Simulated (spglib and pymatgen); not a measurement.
**BaCu9Ge4: a form to analyse**

Consider the following.

```xyz
28
Lattice="-4.1868 4.1868 6.0312 4.1868 -4.1868 6.0312 4.1868 4.1868 -6.0312" Properties=species:S:1:pos:R:3 pbc="T T T"
Ba     0.0000     0.0000     3.0156
Ba     0.0000     0.0000     9.0468
Cu     3.2090    -0.9778     2.1437
Cu     0.9778     5.1646     3.8875
Cu     0.9778     3.2090     2.1437
Cu     3.2090     0.9778     3.8875
Cu     5.1646     0.9778     2.1437
Cu    -0.9778     3.2090     3.8875
Cu    -0.9778     5.1646     2.1437
Cu     5.1646    -0.9778     3.8875
Cu     2.4774     3.6708     0.0000
Cu     1.7094     0.5160     6.0312
Cu     4.7028     2.4774     0.0000
Cu    -0.5160     1.7094     6.0312
Cu     6.6642     0.5160     0.0000
Cu    -2.4774     3.6708     6.0312
Cu     0.5160     1.7094     0.0000
Cu     3.6708     2.4774     6.0312
Cu     4.1868     0.0000     0.0000
Cu     0.0000     4.1868     0.0000
Ge     1.4948     5.6816     1.4567
Ge     2.6919    -1.4948     4.5745
Ge     2.6919     1.4948     1.4567
Ge     1.4948     2.6919     4.5745
Ge     2.6919    -1.4948     7.4878
Ge     1.4948     5.6816    -1.4567
Ge     1.4948     2.6919     7.4878
Ge     2.6919     1.4948    -1.4567
```

Task: Find the space group, the conventional cell and the occupied Wyckoff positions.

Result: Tetragonal, point group 4/mmm, Pearson symbol tI56; the primitive cell holds 28 atoms. Sites, in one of the equivalent choices of origin:

Space group I4/mcm (No. 140); a = 8.374 Å, b = 8.374 Å, c = 12.062 Å, α = 90.00°, β = 90.00°, γ = 90.00°

```csv
atom,site,symmetry,x,y,z
Ba,4a,422,0.0000,0.0000,0.2500
Cu,16l,..m,0.1168,0.3832,0.1777
Cu,16k,m..,0.0616,0.2041,0.0000
Cu,4d,m.mm,0.0000,0.5000,0.0000
Ge,16l,..m,0.3215,0.1785,0.1208
```

Structure: Materials Project mp-11145, relaxed with DFT. Worked out with spglib and pymatgen to 0.01 Å.
